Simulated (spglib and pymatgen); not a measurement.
Space group P6₃mc (No. 186); a = b = 3.2514 Å, c = 32.0793 Å, α = β = 90.00°, γ = 120.00°

| atom | site | symmetry | x | y | z |
|---|---|---|---|---|---|
| Al | 2a | 3m. | 0.0000 | 0.0000 | 0.1111 |
| Al | 2a | 3m. | 0.0000 | 0.0000 | 0.3917 |
| Al | 2b | 3m. | 0.6667 | 0.3333 | 0.1836 |
| Al | 2b | 3m. | 0.6667 | 0.3333 | 0.4698 |
| Al | 2a | 3m. | 0.0000 | 0.0000 | 0.2414 |
| Al | 2b | 3m. | 0.6667 | 0.3333 | 0.0316 |
| Al | 2b | 3m. | 0.6667 | 0.3333 | 0.3130 |
| C | 2b | 3m. | 0.6667 | 0.3333 | 0.2520 |
| C | 2a | 3m. | 0.0000 | 0.0000 | 0.4998 |
| C | 2a | 3m. | 0.0000 | 0.0000 | 0.1712 |
| N | 2b | 3m. | 0.6667 | 0.3333 | 0.4121 |
| N | 2a | 3m. | 0.0000 | 0.0000 | 0.3340 |
| N | 2b | 3m. | 0.6667 | 0.3333 | 0.0885 |

All N atoms are moved by 0.15 Å along [110], the rest is kept.

**Question.** Give the symmetry of the changed crystal and its independent sites.

**Answer.** Monoclinic, point group m (order 2, from 12), Pearson symbol mS52. Geometry alone; nothing is said of energy. Sites in one of the equivalent settings:

Space group Cc (No. 9); a = 3.2514 Å, b = 5.6315 Å, c = 32.0793 Å, α = 90.00°, β = 90.00°, γ = 90.00°

```csv
atom,site,symmetry,x,y,z
Al,4a,1,0.0000,0.0000,0.1111
Al,4a,1,0.0000,0.0000,0.3917
Al,4a,1,0.0000,0.3333,0.1836
Al,4a,1,0.0000,0.3333,0.4698
Al,4a,1,0.0000,0.0000,0.2414
Al,4a,1,0.0000,0.3333,0.0316
Al,4a,1,0.0000,0.3333,0.3130
C,4a,1,0.0000,0.3333,0.2520
C,4a,1,0.0000,0.0000,0.4998
C,4a,1,0.0000,0.0000,0.1712
N,4a,1,0.0461,0.3333,0.4121
N,4a,1,0.0461,0.0000,0.3340
N,4a,1,0.0461,0.3333,0.0885
```

The structure is the DFT-relaxed one (GGA, GGA+U or r2SCAN) of Materials Project entry mp-569102. Analysis: spglib and pymatgen, 0.01 Å.
